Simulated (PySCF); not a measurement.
Gas-phase reaction: WF₅OH + H₂ + 2 O₂ ⇌ WO₂F₂ + 3 HOF

Energies from PySCF, thermal terms from the rigid-rotor harmonic-oscillator model, ideal gas at 1 bar. † marks an energy on the PBE0/def2-TZVP geometry and frequencies; other levels use their own. MP2 freezes the core. Open shells (unrestricted): O₂ (multiplicity 3); the rest are closed-shell singlets. W: scalar-relativistic def2 core potential, no spin-orbit coupling. WF₅OH, WO₂F₂: computed as isolated molecules; such fragments, hydroxides, amides, oligomers or adducts are transient or little studied in the gas. MP2 isn't extrapolated to the basis-set limit.

HF/def2-TZVP† gives ΔH°(298 K) = 702 kJ.

Question: What do MP2/def2-SVP†, PBE/def2-SVP, MP2/def2-TZVPP† give?

Answer: MP2/def2-SVP†: 488 kJ; PBE/def2-SVP: 549 kJ; MP2/def2-TZVPP†: 418 kJ. For scale, ΔH°(298 K) is 702 kJ at this level, 499 kJ at ωB97M-V/def2-TZVP†, and runs from 418 to 702 kJ over the 17 levels computed.
